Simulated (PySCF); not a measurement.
Gas-phase reaction: SF3 + 4 SnHF3 = 2 SnH2F2 + 2 SnF3 + SF5

Energies from PySCF, thermal terms from the rigid-rotor harmonic-oscillator model, ideal gas at 1 bar. S°(298 K) at PBE0/def2-TZVP differs from the NASA 1993 table for SF3 (+10 J/mol/K); whether the harmonic model or the table's entry is off was not settled. † marks an energy on the PBE0/def2-TZVP geometry and frequencies. MP2 and CCSD(T) freeze the core. Open shells (unrestricted): SF3 (multiplicity 2), SnF3 (multiplicity 2), SF5 (multiplicity 2); the rest are closed-shell singlets. B3LYP is the form with VWN-RPA correlation. Sn: scalar-relativistic def2 core potential, no spin-orbit coupling. SnHF3, SnH2F2, SnF3: computed as isolated molecules; such fragments, hydroxides, amides, oligomers or adducts are transient or little studied in the gas. MP2 isn't extrapolated to the basis-set limit; its ΔH°(298 K) is 440.4 kJ in def2-SVP and 392.2 kJ in def2-TZVPP. CCSD(T) isn't extrapolated to the basis-set limit. The harmonic model lacks anharmonicity and excited electronic states, which grow with temperature; levels with a mode under 35 cm⁻¹ are left out.

```csv
level,"ΔE electronic, kJ","ΔH°(298 K), kJ","ΔS°(298 K), J/K","ΔG°(2000 K), kJ"
B3LYP/def2-TZVP†,364,368,-22,423
BLYP/def2-TZVP†,360,365,-22,419
CCSD(T)/def2-SVP†,435,440,-22,494
M06-2X/def2-TZVP†,380,385,-22,439
MP2/def2-SVP†,436,440,-22,495
MP2/def2-TZVPP†,388,392,-22,447
ωB97M-V/def2-TZVP†,369,374,-22,428
```
ΔH° is lowest at BLYP/def2-TZVP† and highest at MP2/def2-SVP†. No reference value is set beside these.
